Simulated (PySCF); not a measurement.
Gas-phase reaction: 4 SF3 ⇌ 3 SF4 + S

Energies from PySCF, thermal terms from the rigid-rotor harmonic-oscillator model, ideal gas at 1 bar. The comparison is the NASA 1993 polynomial table, which mixes measured and estimated data. After a fit of one offset per element over all species, the range-separated, M06-2X, PBE0/def2-QZVP and CCSD(T)/def2-TZVPP enthalpies, where run, lie to one side of the table for SF3 (+47 kJ/mol): a fault of the table's entry, another state or a shared error of the levels is possible; this was not checked at source. S°(298 K) at PBE0/def2-TZVP differs from the NASA 1993 table for SF3 (+10 J/mol/K), SF4 (-5 J/mol/K); whether the harmonic model or the table's entry is off was not settled. † marks an energy on the PBE0/def2-TZVP geometry and frequencies. MP2 freezes the core. Open shells (unrestricted): SF3 (multiplicity 2), S (multiplicity 3, electronic degeneracy 9); the rest are closed-shell singlets. Spin-orbit splitting is ignored; it lowers the true energy and changes the entropy of S. For this reaction the table lies outside the span of B3LYP, CCSD(T), M06-2X, MP2, PBE0, r2SCAN, ωB97M-V, ωB97X-V in their largest bases here; which side is off was not settled. MP2 isn't extrapolated to the basis-set limit; its ΔH°(298 K) is -263.1 kJ in def2-SVP and -284.9 kJ in def2-TZVPP. The harmonic model lacks anharmonicity and excited electronic states, which grow with temperature; levels with a mode under 35 cm⁻¹ are left out. The table's entry may be an old estimate for SF3, SF4 (not checked at source).

```tsv
level	ΔH°(298 K), kJ	minus table	ΔG°(1600 K), kJ
table	-0.4	-	112.6
M06-2X/def2-TZVP†	-236.8	-236.4	-28.6
MP2/def2-TZVPP†	-284.9	-284.5	-76.8
PBE0/def2-SVP†	-167.2	-166.8	41.0
r2SCAN/def2-TZVP†	-156.1	-155.7	52.1
LDA/def2-TZVP†	-141.1	-140.7	67.1
```
